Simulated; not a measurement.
A set of related cells and their volume per atom.

Cell A: MnO (R-3m), 4 atoms in the cell; spin state with PBE: moments up on 1 and down on 1 atoms, net moment 0.0 μB a cell, k-point mesh 12×12×12 on the run's own vectors.
```yaml
crystal:
  lattice:
    - [-1.59136, 2.75631, 0.00000]
    - [-3.18271, 0.00000, 0.00000]
    - [-1.59136, 0.91877, 4.96262]
  atoms:
    - { symbol: Mn, position: [0.00000, 0.00000, 0.00000] }
    - { symbol: O, position: [0.25000, 0.25000, 0.25000] }
    - { symbol: Mn, position: [0.50000, 0.50000, 0.50000] }
    - { symbol: O, position: [0.75000, 0.75000, 0.75000] }
```
Directions of the spins with PBE, in the order of the atoms (0 for none): + 0 - 0.

Cell B: MnO (wurtzite, P6₃mc), 4 atoms in the cell; this is a cell whose start was taken from, or built on, an entry of a structure database, and that this text hasn't matched to a measured one; spin state with PBE: moments up on 1 and down on 1 atoms, net moment 0.0 μB a cell, k-point mesh 12×12×6 on the run's own vectors.
```xyz
4
Lattice="3.3759 0.0000 0.0000 -1.6880 2.9236 0.0000 0.0000 0.0000 5.3515" Properties=species:S:1:pos:R:3 pbc="T T T"
Mn     0.0000     0.0000     2.7243
Mn     1.6880     0.9745     5.4001
O      0.0000     0.0000     4.6951
O      1.6880     0.9745     2.0194
```
Directions of the spins with PBE, in the order of the atoms (0 for none): + - 0 0.

Cell C: CoO (R-3m), 4 atoms in the cell; metallic (partly filled levels) with PBE; spin state with PBE: moments up on 1 and down on 1 atoms, net moment 0.0 μB a cell, k-point mesh 14×14×14 on the run's own vectors.
```xyz
4
Lattice="-1.4135 2.4482 0.0000 -2.8269 0.0000 0.0000 -1.4135 0.8161 5.3378" Properties=species:S:1:pos:R:3 pbc="T T T"
Co    -1.4135     0.8161     5.3378
O     -1.4135     0.8161     1.3344
Co    -2.8269     1.6321     2.6689
O     -4.2404     2.4482     4.0033
```
Directions of the spins with PBE, in the order of the atoms (0 for none): + 0 - 0.

Cell D: CoO (wurtzite, P6₃mc), 4 atoms in the cell; this is a cell whose start was taken from, or built on, an entry of a structure database, and that this text hasn't matched to a measured one; spin state with PBE: moments up on 1 and down on 1 atoms, net moment 0.0 μB a cell, k-point mesh 12×12×8 on the run's own vectors.
```
CoO
1.0
    3.16566     0.00000     0.00000
   -1.58283     2.74154     0.00000
    0.00000     0.00000     5.28665
Co O
2 2
Cartesian
  0.00000   0.00000   0.03713
  0.00000   1.82769   2.68045
  0.00000   0.00000   1.94537
  0.00000   1.82769   4.58869
```
Directions of the spins with PBE, in the order of the atoms (0 for none): + - 0 0.

Computed with an electronic-structure code (plane waves, PAW), the program's default PAW set. Each column's cells are at rest at that level. Cells are local rest points, mostly with their start's symmetry. The d electrons get no Hubbard U. The meshes named are those of the closing points.

Values (Å³):

```
cell    PBE
----  -----
A     10.88
B     13.20
C      9.24
D     11.47
```

With PBE the value is lowest for C and highest for B.

The program is a code for electronic structure.
